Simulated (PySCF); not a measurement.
Gas-phase reaction: 4 HOI = 2 I₂ + O₂ + 2 H₂O

Energies from PySCF, thermal terms from the rigid-rotor harmonic-oscillator model, ideal gas at 1 bar. † marks an energy on the PBE0/def2-TZVP geometry and frequencies; other levels use their own. CCSD(T) freezes the core. Open shells (unrestricted): O₂ (multiplicity 3); the rest are closed-shell singlets. B3LYP is the form with VWN-RPA correlation. I: scalar-relativistic def2 core potential, no spin-orbit coupling. CCSD(T) isn't extrapolated to the basis-set limit.

PBE0/def2-TZVP gives ΔH°(298 K) = -157 kJ.

### Question
What do ωB97X-V/def2-TZVP†, CCSD(T)/def2-SVP†, B3LYP/def2-TZVP† give?

### Answer
ωB97X-V/def2-TZVP†: -134 kJ; CCSD(T)/def2-SVP†: -210 kJ; B3LYP/def2-TZVP†: -133 kJ. For scale, ΔH°(298 K) is -157 kJ at this level, -122 kJ at ωB97M-V/def2-TZVP†, and runs from -261 to 126 kJ over the 18 levels computed († marks an energy on the PBE0/def2-TZVP geometry).
